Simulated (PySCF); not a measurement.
Gas-phase reaction: SiH3 + 6 C2H3 (vinyl) → (CH3)3Si + 3 C3H4 (propyne)

Method: PySCF energies plus ideal-gas RRHO corrections (1 bar). † marks an energy on the PBE0/def2-TZVP geometry and frequencies; other levels use their own. 6-31G* has spherical d functions here. Open shells (unrestricted): SiH3 (multiplicity 2), C2H3 (vinyl) (multiplicity 2), (CH3)3Si (multiplicity 2); the rest are closed-shell singlets. B3LYP is the form with VWN-RPA correlation. (CH3)3Si: computed as isolated molecules; such fragments, hydroxides, amides, oligomers or adducts are transient or little studied in the gas.

```json
[
 {"level": "B3LYP/6-31G*", "ΔH°(298 K), kJ": "-1315"},
 {"level": "B3LYP/def2-TZVP†", "ΔH°(298 K), kJ": "-1289"},
 {"level": "BLYP/def2-TZVP†", "ΔH°(298 K), kJ": "-1251"},
 {"level": "PBE0/def2-SVP†", "ΔH°(298 K), kJ": "-1355"},
 {"level": "PBE0/def2-TZVP", "ΔH°(298 K), kJ": "…"},
 {"level": "r2SCAN/def2-TZVP†", "ΔH°(298 K), kJ": "…"},
 {"level": "LDA/def2-TZVP†", "ΔH°(298 K), kJ": "…"}
]
```

Q: What belongs in the gaps?

A: 
- PBE0/def2-TZVP, ΔH°(298 K), kJ: -1345
- r2SCAN/def2-TZVP†, ΔH°(298 K), kJ: -1282
- LDA/def2-TZVP†, ΔH°(298 K), kJ: -1556
